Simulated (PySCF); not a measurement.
Gas-phase reaction: WOF4 + O2 → WO2F2 + F2O

Method: PySCF energies plus ideal-gas RRHO corrections (1 bar). † marks an energy on the PBE0/def2-TZVP geometry and frequencies; other levels use their own. Open shells (unrestricted): O2 (multiplicity 3); the rest are closed-shell singlets. W: scalar-relativistic def2 core potential, no spin-orbit coupling. WO2F2: computed as isolated molecules; such fragments, hydroxides, amides, oligomers or adducts are transient or little studied in the gas.

M06-2X/def2-TZVP† gives ΔH°(298 K) = 461 kJ.

**Question.** What do LDA/def2-TZVP†, PBE0/def2-SVP†, PBE/def2-SVP give?

**Answer.** LDA/def2-TZVP†: 423 kJ; PBE0/def2-SVP†: 487 kJ; PBE/def2-SVP: 448 kJ. For scale, ΔH°(298 K) is 461 kJ at this level, 452 kJ at ωB97M-V/def2-TZVP†, and runs from 417 to 597 kJ over the 18 levels computed.
